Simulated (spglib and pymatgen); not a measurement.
**Mg(ZnSb)2: one structure**

Mg(ZnSb)2: trigonal, a = 4.3368 Å, b = 4.3368 Å, c = 7.2210 Å, α = 90.00°, β = 90.00°, γ = 120.00°.

**Question.** Give the spacings of the planes (321) and (-1 3 0) and the angle between them.

**Answer.** d(321) = 0.856 Å, d(-1 3 0) = 1.420 Å, angle between normals 56.0°; both lie in the zone [-3 -1 11].

**Question.** Compute d for (212) and (-1 0 3) and their interplanar angle.

**Answer.** d(212) = 1.321 Å, d(-1 0 3) = 2.027 Å, angle between normals 99.6°; both lie in the zone [3 -8 1].

**Question.** Compute d for (0 2 -1) and (121) and their interplanar angle.

**Answer.** d(0 2 -1) = 1.817 Å, d(121) = 1.393 Å, angle between normals 31.9°; both lie in the zone [4 -1 -2].

Coordinates from mp-1210585 of the Materials Project (computed, not measured). Analysis: spglib and pymatgen, 0.01 Å.
